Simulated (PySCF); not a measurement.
Gas-phase reaction: F + H = HF

Method: PySCF energies (xtb for GFN2) plus ideal-gas RRHO corrections (1 bar). Table values come from the NASA 1993 polynomials. † marks an energy on the PBE0/def2-TZVP geometry and frequencies; other levels use their own. MP2 freezes the core. 6-31G* has spherical d functions here. Open shells (unrestricted): F (multiplicity 2, electronic degeneracy 6), H (multiplicity 2); the rest are closed-shell singlets. GFN2 has no spin-polarisation term. Spin-orbit splitting is ignored; it lowers the true energy and changes the entropy of F. B3LYP is the form with VWN-RPA correlation. MP2 isn't extrapolated to the basis-set limit; its ΔH°(298 K) is -530.9 kJ in def2-SVP and -573.4 kJ in def2-TZVPP. The harmonic model lacks anharmonicity and excited electronic states, which grow with temperature; levels with a mode under 35 cm⁻¹ are left out.

```csv
level,"ΔH°(298 K), kJ",minus table,"ΔG°(1000 K), kJ"
table,-569.9,-,-463.2
B3LYP/6-31G*,-513.9,56.0,-406.3
GFN2-xTB,-532.7,37.2,-425.1
HF/def2-TZVP†,-376.8,193.1,-269.0
MP2/def2-SVP†,-530.9,39.0,-423.1
MP2/def2-TZVPP†,-573.4,-3.5,-465.6
PBE/def2-TZVP†,-562.9,7.0,-455.0
PBE0/def2-SVP†,-527.5,42.4,-419.7
r2SCAN/def2-TZVP†,-548.4,21.5,-440.5
ωB97M-V/def2-TZVP†,-554.1,15.8,-446.3
ωB97X-V/def2-TZVP†,-549.3,20.6,-441.5
```
